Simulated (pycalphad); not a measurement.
Phase fractions of Al-84.67Zn (wt.%)

All values are pycalphad results on the COST 507 light-alloy database (1999) (1 atm), not direct measurements. The database dates from 1999; later assessments differ in places, in temperatures and in the compounds included. Phase fractions are per mole of atoms. Kinetics are ignored, which matters at the lower temperatures.

```
T (K)  liquid    fcc  hcp (Zn)
-----  ------  -----  --------
750     1.000      -         -
700     0.675  0.325         -
650         -  0.920     0.080
600         -  0.840     0.160
550         -  0.343     0.657
500         -  0.324     0.676
450         -  0.316     0.684
400         -  0.312     0.688
350         -  0.309     0.691
```
